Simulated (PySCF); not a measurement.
Gas-phase reaction: 2 WOF4 + 4 FO → W2O6 + 6 F2

Energies from PySCF (xtb for GFN2), thermal terms from the rigid-rotor harmonic-oscillator model, ideal gas at 1 bar. † marks an energy on the PBE0/def2-TZVP geometry and frequencies; other levels use their own. MP2 freezes the core. Open shells (unrestricted): FO (multiplicity 2); the rest are closed-shell singlets. GFN2 has no spin-polarisation term. Spin-orbit splitting is ignored; it lowers the true energy and changes the entropy of FO. W: scalar-relativistic def2 core potential, no spin-orbit coupling. W2O6: computed as isolated molecules; such fragments, hydroxides, amides, oligomers or adducts are transient or little studied in the gas. MP2 isn't extrapolated to the basis-set limit.

GFN2-xTB gives ΔH°(298 K) = 1319 kJ.

**Question.** What do PBE0/def2-SVP†, MP2/def2-SVP†, LDA/def2-TZVP† give?

**Answer.** PBE0/def2-SVP†: 1384 kJ; MP2/def2-SVP†: 1158 kJ; LDA/def2-TZVP†: 1227 kJ. For scale, ΔH°(298 K) is 1319 kJ at this level, 1296 kJ at ωB97M-V/def2-TZVP†, and runs from 1102 to 1796 kJ over the 17 levels computed († marks an energy on the PBE0/def2-TZVP geometry).
